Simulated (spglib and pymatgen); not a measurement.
Cs2RbIrF6: a form to analyse

Space group Fm-3m (No. 225); a = 9.449 Å, b = 9.449 Å, c = 9.449 Å, α = 90.00°, β = 90.00°, γ = 90.00°

```json
[
 {"atom": "Cs", "site": "8c", "symmetry": "-43m", "x": "0.2500", "y": "0.2500", "z": "0.2500"},
 {"atom": "Rb", "site": "4b", "symmetry": "m-3m", "x": "0.5000", "y": "0.5000", "z": "0.5000"},
 {"atom": "Ir", "site": "4a", "symmetry": "m-3m", "x": "0.0000", "y": "0.0000", "z": "0.0000"},
 {"atom": "F", "site": "24e", "symmetry": "4m.m", "x": "0.0000", "y": "0.0000", "z": "0.2163"}
]
```

Q: With the formal charges Cs +1, Rb +1, Ir +3, F -1, give the electrostatic site potentials and the Ewald energy per formula unit.

A: Ewald energy -89.18 eV per Cs2RbIrF6 (-8604 kJ/mol). Potentials: Cs (8c) -8.12 V, Rb (4b) -10.35 V, Ir (4a) -28.82 V, F (24e) 10.88 V (zero of potential: the cell average). This is the point-charge term alone, without repulsion, polarisation or covalency.

The structure is the DFT-relaxed one (GGA, GGA+U or r2SCAN) of Materials Project entry mp-1111965. By spglib and pymatgen, symprec 0.01 Å.
